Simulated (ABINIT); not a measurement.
**Short convergence ladders for Y (P-3m1, 2 atoms in the cell)**

```
Y
1.0
    1.81953    -3.15151     0.00000
    1.81953     3.15151     0.00000
    0.00000     0.00000     5.71281
Y
2
Direct
  0.33333   0.66667   0.25875
  0.66667   0.33333   0.75000
```

Base method: PBE, norm-conserving pseudopotentials (PseudoDojo nc-sr-05 PBE standard) (plane waves; ABINIT).

Base settings: pseudos = [Y.upf]; ecut = 980 eV; occopt = 7; tsmear = 0.00367493 Ha; ngkpt = 4 4 2; nshiftk = 1; shiftk = 0 0 0; potentials = PseudoDojo nc-sr-05 PBE standard; nband = 16; kptopt = 2.

The count of work is k-points × plane waves × bands × iterations; it is no time. 

**The cutoff for other potential files**

Level: DFT, PBE, plane waves, norm-conserving pseudopotentials (PseudoDojo nc-fr-04 PBE standard).

In this ladder: potentials = PseudoDojo nc-fr-04 PBE standard.

The second cell is the first with its lattice scaled by 0.98.

The mesh stays at the base's, so the ladder's end is converged at best in this setting alone.

Only quantities that move along the ladder and can be compared are tabulated.

| ecut | free energy less the last step's (meV/atom) | energy of the compressed cell less the first (meV/atom) | pressure (GPa) | largest difference of a force vector from the last step's (eV/Å) | count of work / last |
|---|---|---|---|---|---|
| 435 eV | 2037.88 | 51.17 | -28.10 | 0.009 | 0.11 |
| 544 eV | 623.61 | 25.83 | -11.87 | 0.005 | 0.15 |
| 680 eV | 107.64 | 29.57 | -2.28 | 0.001 | 0.21 |
| 844 eV | 7.08 | 30.87 | 0.77 | 0.000 | 0.28 |
| 980 eV | 0.61 | 30.82 | 1.12 | 0.000 | 0.35 |
| 1170 eV | 0.32 | 30.82 | 1.14 | 0.000 | 0.50 |
| 1469 eV | 0.07 | 30.82 | 1.14 | 0.000 | 0.65 |
| 1959 eV | 0.00 | 30.82 | 1.14 | 0.000 | 1.0 |

Coarsest ecut that holds the pressure within 0.5 GPa of the last step, with all finer ones: 844 eV, at 0.28 of the last step's count of work; the step before is off by 3.4 GPa.

Coarsest ecut that holds the free energy within 5 meV/atom of the last step, with all finer ones: 980 eV, at 0.35 of the last step's count of work; the step before is off by 7.1 meV/atom.

The energy difference between the two cells stays within 1 meV/atom of the last step's from 844 eV on, the total only from 980 eV on: much of the error is common to both cells and cancels.

At the lowest cutoff the pressure lies 29.2 GPa under the last step's, the usual sign of Pulay stress in an incomplete plane-wave basis.

**The cutoff for other potential files**

Level: DFT, PBE, plane waves, PAW (JTH v2.0 PBE PAW).

In this ladder: pseudos = [Y.GGA_PBE-JTH.xml]; potentials = JTH v2.0 PBE PAW; pawxcdev = 0. Moved along: pawecutdg.

The second cell is the first with its lattice scaled by 0.98.

The mesh stays at the base's, so the ladder's end is converged at best in this setting alone.

Only quantities that move along the ladder and can be compared are tabulated.

| ecut | free energy less the last step's (meV/atom) | energy of the compressed cell less the first (meV/atom) | pressure (GPa) | count of work / last |
|---|---|---|---|---|
| 245 eV | 136.84 | 31.10 | 0.80 | 0.093 |
| 299 eV | 93.59 | 29.81 | 0.10 | 0.12 |
| 381 eV | 21.44 | 30.22 | 0.49 | 0.19 |
| 463 eV | 7.79 | 30.35 | 1.12 | 0.32 |
| 544 eV | 6.41 | 30.20 | 1.01 | 0.36 |
| 653 eV | 2.20 | 30.22 | 1.05 | 0.50 |
| 816 eV | 0.74 | 30.25 | 1.10 | 0.60 |
| 1088 eV | 0.00 | 30.25 | 1.10 | 1.0 |

Coarsest ecut that holds the free energy within 2 meV/atom of the last step, with all finer ones: 816 eV; the step before is off by 2.2 meV/atom.

Coarsest ecut that holds the pressure within 0.2 GPa of the last step, with all finer ones: 463 eV, at 0.32 of the last step's count of work; the step before is off by 0.61 GPa.

Coarsest ecut that holds the energy of the compressed cell less the first within 0.5 meV/atom of the last step, with all finer ones: 299 eV, at 0.12 of the last step's count of work; the step before is off by 0.85 meV/atom.

The energy difference between the two cells stays within 1 meV/atom of the last step's from 245 eV on, the total only from 816 eV on: much of the error is common to both cells and cancels.

**The relaxed cell against the cutoff**

On Y (P6_3/mmc, 2 atoms in the cell): atoms on their sites.

In this ladder: kptopt = 1; ionmov = 2; ntime = 40; tolmxf = 0.0001 Ha/bohr; optcell = 2; dilatmx = 1.08; ecutsm = 0.5 Ha.

The mesh stays at the base's, so the ladder's end is converged at best in this setting alone.

Only quantities that move along the ladder and can be compared are tabulated.

| ecut | relaxed volume (Å³/atom) | relaxation steps |
|---|---|---|
| 490 eV | 33.699 | 19 |
| 599 eV | 32.686 | 12 |
| 680 eV | 33.542 | 8 |
| 844 eV | 33.593 | 8 |
| 980 eV | 33.583 | 6 |
| 1170 eV | 33.585 | 7 |
| 1469 eV | 33.583 | 7 |
| 1959 eV | 33.583 | 7 |

Coarsest ecut that holds the relaxed volume within 0.168 Å³/atom of the last step, with all finer ones: 680 eV; the step before is off by 0.90 Å³/atom.

At the lowest cutoff the cell relaxes to a volume 0.3 % larger than at the highest.

On the base run: the starting cell has typed, rounded lattice constants, without a prior relaxation at this level. Its lattice was rescaled by up to half a per cent. One atom was moved a little off its site on purpose. Without a gap this mesh is coarse (it stands for a supercell whose shortest vector is 11 Å).
